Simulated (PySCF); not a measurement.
dichlorodifluoromethane cation (CCl2F2), SMILES FC(F)(Cl)Cl (connectivity only; charge and spin as stated), charge +1, multiplicity 2. Coordinates come from a B3LYP-D3(BJ)/def2-SVP optimisation. The multiplicity is an assumed one; other spin states were not compared.

The numbers are results of B3LYP-D3(BJ)/def2-SVP in PySCF, not measurements.

Harmonic wavenumbers (cm⁻¹): 249, 275, 345, 408, 439, 637, 681, 1213, 1404. Rotational constants (GHz): 3.506, 3.034, 2.264; symmetry number 2.

Question: Work out the zero-point energy and the ideal-gas rigid-rotor harmonic-oscillator thermochemistry at 298.15 K and 1 atm.

Answer: ZPE = ½ Σ hcν = ½ × 5650 cm⁻¹ = 33.79 kJ/mol. H − E(el) = 49.40 kJ/mol. Entropy in J/(mol K): translation 168.55, rotation 107.17, vibration 29.43, spin 5.76, total 310.91. G − E(el) = -43.30 kJ/mol. Cp = 75.22 J/(mol K).
